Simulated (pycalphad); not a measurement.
CALPHAD calculation (pycalphad, COST 507 light-alloy database (1999)), 1 atm. The data set is of 1999 and partly superseded. Diffusion is slow at the low end, where real alloys seldom reach equilibrium.

Molar enthalpy of Mg-2.16Cu-2.02Zn (at.%) in equilibrium (SER reference):

| T (K) | H (kJ/mol) | phases |
|---|---|---|
| 1050 | 29.61 | liquid |
| 1000 | 27.89 | liquid |
| 950 | 26.16 | liquid |
| 925 | 25.30 | liquid |
| 900 | 24.44 | liquid |
| 850 | 18.30 | hcp + liquid |
| 800 | 15.22 | hcp + liquid |
| 750 | 13.10 | hcp + liquid |
| 700 | 9.97 | hcp + LAVES_C15 + CUMG2 |
| 675 | 9.23 | hcp + LAVES_C15 + CUMG2 |
| 650 | 8.49 | hcp + LAVES_C15 + CUMG2 |
| 600 | 7.05 | hcp + LAVES_C15 + CUMG2 |
| 550 | 5.64 | hcp + LAVES_C15 + CUMG2 |
| 500 | 4.25 | hcp + LAVES_C15 + CUMG2 |
| 450 | 2.90 | hcp + LAVES_C15 + CUMG2 |
| 400 | 1.57 | hcp + LAVES_C15 + CUMG2 |
| 350 | 0.27 | hcp + LAVES_C15 + CUMG2 |

Cooling from 900 K to 700 K, across the freezing range, releases 14.5 kJ/mol, or 557 J/g. The slope is 34 J/(mol K) in the liquid and 30 J/(mol K) just below the solidus, where it includes any heat of precipitation. Liquidus 889 K, solidus 714 K. Changes were sought between steps of 25 K, so a narrower field can be missed.

Database names, with the compositions (at.%) that they take in these runs: LAVES_C15: Zn 32-36 Mg 33 Cu 30-34; CUMG2: Mg 67 Cu 33.
